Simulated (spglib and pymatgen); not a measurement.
**K₂AgF₄ in P2₁/c**

Space group P2₁/c (No. 14); a = 3.738 Å, b = 10.146 Å, c = 6.379 Å, α = γ = 90.00°, β = 91.37°

```json
[
 {"atom": "K", "site": "4e", "symmetry": "1", "x": "0.4795", "y": "0.3180", "z": "0.0845"},
 {"atom": "Ag", "site": "2a", "symmetry": "-1", "x": "0.0000", "y": "0.0000", "z": "0.0000"},
 {"atom": "F", "site": "4e", "symmetry": "1", "x": "0.4050", "y": "0.0531", "z": "0.2219"},
 {"atom": "F", "site": "4e", "symmetry": "1", "x": "0.0172", "y": "0.8096", "z": "0.1246"}
]
```

Problem. How many optical modes are there at Γ, of which symmetry, and which show in IR and Raman spectra?

Solution. Point group 2/m, 14 atoms in the primitive cell, 42 modes. Γ = 9Ag + 9Bg + 12Au + 12Bu. Acoustic: Au + 2Bu. IR active: 11Au + 10Bu. Raman active: 9Ag + 9Bg. Silent: none. (Labels as in phonopy's character tables, standard setting.)

Structure: Materials Project mp-1104293, relaxed with DFT. Analysis: spglib and pymatgen, 0.01 Å.
